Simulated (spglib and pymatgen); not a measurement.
La2CuSnO6: one structure

This cell was written in a non-standard basis with a shifted origin.

```
CELL_PARAMETERS angstrom
     -2.29391     5.66163     4.94040
      5.72622     4.65003    -2.67010
     -3.00513    -2.73802   -11.21304
ATOMIC_POSITIONS crystal
  Cu 0.23265 0.77896 0.03748
  Cu 0.73265 0.77896 0.03748
  Cu 0.23265 0.27896 0.03748
  Cu 0.73265 0.27896 0.03748
  La 0.26815 0.52896 0.84368
  La 0.29065 0.02896 0.81078
  La 0.68125 0.52896 0.28308
  La 0.72865 0.02896 0.24798
  La 0.73665 0.52896 0.82698
  La 0.78405 0.02896 0.79188
  La 0.19715 0.02896 0.23128
  La 0.17465 0.52896 0.26418
  O  0.12155 0.52896 0.44888
  O  0.56675 0.73726 0.61928
  O  0.85795 0.52896 0.58298
  O  0.07115 0.22476 0.31408
  O  0.29835 0.02896 0.06768
  O  0.39415 0.33316 0.76088
  O  0.60735 0.02896 0.49198
  O  0.44965 0.33636 0.31058
  O  0.39415 0.72476 0.76088
  O  0.56675 0.32066 0.61928
  O  0.01565 0.22156 0.76438
  O  0.44965 0.72156 0.31058
  O  0.07115 0.83316 0.31408
  O  0.94415 0.24336 0.99778
  O  0.16695 0.52896 0.00728
  O  0.76995 0.52896 0.04448
  O  0.52115 0.31456 0.07718
  O  0.89855 0.23726 0.45568
  O  0.94415 0.81456 0.99778
  O  0.34375 0.02896 0.62608
  O  0.01565 0.83636 0.76438
  O  0.89855 0.82066 0.45568
  O  0.69535 0.02896 0.03048
  O  0.52115 0.74336 0.07718
  Sn 0.23265 0.27896 0.53748
  Sn 0.73265 0.77896 0.53748
  Sn 0.23265 0.77896 0.53748
  Sn 0.73265 0.27896 0.53748
```

Problem. Find the space group, the conventional cell and the occupied Wyckoff positions.

Solution. Monoclinic, point group 2/m, Pearson symbol mP40; the primitive cell holds 40 atoms. Sites, in one of the equivalent choices of origin:

Space group P2₁/m (No. 11); a = 7.856 Å, b = 7.845 Å, c = 8.716 Å, α = 90.00°, β = 91.91°, γ = 90.00°

```json
[
 {"atom": "La", "site": "2e", "symmetry": "m", "x": "0.7153", "y": "0.2500", "z": "0.2267"},
 {"atom": "La", "site": "2e", "symmetry": "m", "x": "0.2030", "y": "0.2500", "z": "0.2456"},
 {"atom": "La", "site": "2e", "symmetry": "m", "x": "0.2293", "y": "0.2500", "z": "0.8062"},
 {"atom": "La", "site": "2e", "symmetry": "m", "x": "0.2855", "y": "0.7500", "z": "0.2105"},
 {"atom": "Cu", "site": "2a", "symmetry": "-1", "x": "0.0000", "y": "0.0000", "z": "0.0000"},
 {"atom": "Cu", "site": "2b", "symmetry": "-1", "x": "0.5000", "y": "0.0000", "z": "0.0000"},
 {"atom": "Sn", "site": "2c", "symmetry": "-1", "x": "0.0000", "y": "0.0000", "z": "0.5000"},
 {"atom": "Sn", "site": "2d", "symmetry": "-1", "x": "0.5000", "y": "0.5000", "z": "0.5000"},
 {"atom": "O", "site": "2e", "symmetry": "m", "x": "0.5303", "y": "0.2500", "z": "0.0070"},
 {"atom": "O", "site": "2e", "symmetry": "m", "x": "0.4775", "y": "0.2500", "z": "0.4114"},
 {"atom": "O", "site": "2e", "symmetry": "m", "x": "0.0798", "y": "0.2500", "z": "0.5455"},
 {"atom": "O", "site": "2e", "symmetry": "m", "x": "0.0355", "y": "0.7500", "z": "0.0302"},
 {"atom": "O", "site": "4f", "symmetry": "1", "x": "0.2477", "y": "0.5417", "z": "0.4182"},
 {"atom": "O", "site": "4f", "symmetry": "1", "x": "0.4381", "y": "0.0542", "z": "0.7234"},
 {"atom": "O", "site": "4f", "symmetry": "1", "x": "0.2488", "y": "0.0356", "z": "0.0397"},
 {"atom": "O", "site": "4f", "symmetry": "1", "x": "0.9439", "y": "0.0574", "z": "0.2731"}
]
```

The structure is the DFT-relaxed one (GGA, GGA+U or r2SCAN) of Materials Project entry mp-14735. Analysis: spglib and pymatgen, 0.01 Å.
